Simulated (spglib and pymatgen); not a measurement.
```cif
data_Fe8Ni4O16
_chemical_formula_sum 'Fe8 Ni4 O16'
_space_group_name_H-M_alt 'Imma'
_space_group_IT_number 74
_space_group_name_Hall '-I 2b 2'
_cell_length_a 5.87770
_cell_length_b 5.88138
_cell_length_c 8.25983
_cell_angle_alpha 90.000
_cell_angle_beta 90.000
_cell_angle_gamma 90.000
loop_
_space_group_symop_operation_xyz
  'x, y, z'
  '-x, -y, -z'
  '-x, -y+1/2, z'
  'x, y+1/2, -z'
  'x, -y, -z'
  '-x, y, z'
  '-x, y+1/2, -z'
  'x, -y+1/2, z'
  'x+1/2, y+1/2, z+1/2'
  '-x+1/2, -y+1/2, -z+1/2'
  '-x+1/2, -y, z+1/2'
  'x+1/2, y, -z+1/2'
  'x+1/2, -y+1/2, -z+1/2'
  '-x+1/2, y+1/2, z+1/2'
  '-x+1/2, y, -z+1/2'
  'x+1/2, -y, z+1/2'
loop_
_atom_site_label
_atom_site_type_symbol
_atom_site_symmetry_multiplicity
_atom_site_Wyckoff_symbol
_atom_site_fract_x
_atom_site_fract_y
_atom_site_fract_z
_atom_site_occupancy
Fe1 Fe 4 e 0.00000 0.75000 0.12252 1
Fe2 Fe 4 c 0.25000 0.25000 0.25000 1
Ni1 Ni 4 b 0.00000 0.00000 0.50000 1
O1 O 8 i 0.25959 0.25000 0.00839 1
O2 O 8 h 0.00000 0.01348 0.25226 1
```

**Question.** What layers does a cut along (110) meet, and what is the surface unit cell?

**Answer.** Surface mesh 5.860 Å × 5.860 Å, angle 90.4°, area 34.34 Å². The stacking repeats (up to a lateral shift) every 4.157 Å. Layers (atoms within 0.1 Å grouped), per mesh:

```
layer  height (Å)     atoms  formal charge  gap to next (Å)
-----  ----------  --------  -------------  ---------------
1            0.06  O4 Fe Ni             -3             1.04
2            1.10        Fe             +3             1.04
3            2.13  O4 Fe Ni             -3             1.04
4            3.17        Fe             +3             1.04
```

With formal charges Fe +3, Ni +2, O -2: every repeat unit of whole layers carries a dipole, Tasker type III (polar); the ideal cut needs charge compensation.

Structure: Materials Project mp-35596, relaxed with DFT. (spglib and pymatgen; tolerance 0.01 Å.)
